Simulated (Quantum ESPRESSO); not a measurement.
```
CELL_PARAMETERS angstrom
      3.97245     0.00000     0.00000
      0.00000     4.90832     0.00000
      0.00000     0.00000     3.97245
ATOMIC_POSITIONS crystal
  Ti 0.50000 0.50000 0.50000
  Pb 0.00000 0.00000 0.00000
  S  0.50000 0.00000 0.50000
  O  0.00000 0.50000 0.50000
  O  0.50000 0.50000 0.00000
```
The cell was made here from a computed Materials Project entry: one of 3 O replaced by S, cell and atoms relaxed (PBE without dispersion, pw.x of a modified build of Quantum ESPRESSO, symmetry kept). The parent is TiPbO3 in Pm-3m. The swapped cell is a model, not a known phase. Stability against distortions was not tested. The run has no spin polarisation.

A lattice sum over point charges, one formal value an element (Ti +4, Pb +2, O -2, S -2), with no Sternheimer factor, costs far less than a self-consistent run. Taken along the main axis of each site's self-consistent tensor, it gives:

| site | V along that axis, point charges (a.u.) |
|---|---|
| Ti (atom 1) | 0.073 |
| Pb (atom 2) | 0.008 |
| S (atom 3) | 0.062 |

Q: How do the values of PBE PAW (JTH datasets; density from pw.x of Quantum ESPRESSO, gradients reconstructed from it by a script) compare?

A: 
```csv
site,"Vzz, PAW (a.u.)",PAW over point charges
Ti,1.013,14
Pb,4.588,590
S,0.037,0.6
```
  Cores are frozen. Against all-electron runs on small test molecules, this scheme's |Vzz| missed by −3 % on S, −2 to +6 % on O. Ti, Pb had no test against all-electron runs. Spin–orbit coupling is left out, a limit on Pb.
